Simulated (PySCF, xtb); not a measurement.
3-hydroxypropanenitrile (C3H5NO), SMILES C(CCO)#N. The values are those of a single conformer.

Harmonic wavenumbers (cm⁻¹) from GFN2-xTB (xtb) at its own minimum, in rising order: 86, 162, 346, 388, 394, 520, 796, 983, 1005, 1033, 1082, 1111, 1224, 1262, 1321, 1346, 1427, 1475, 2414, 2890, 2945, 2971, 2987, 3540.

Question: What does PySCF with PBE-D3(BJ)/def2-SVP give at its own minimum? (Estimate from the structure and the level; the computed values follow.)

Answer: 109, 158, 321, 383, 391, 516, 761, 953, 990, 1015, 1085, 1130, 1231, 1258, 1350, 1359, 1388, 1440, 2296, 2934, 2975, 3027, 3043, 3704. Paired by order, the mean absolute difference is 32 cm⁻¹ and the zero-point energies are 48.2 and 48.3 kcal/mol.
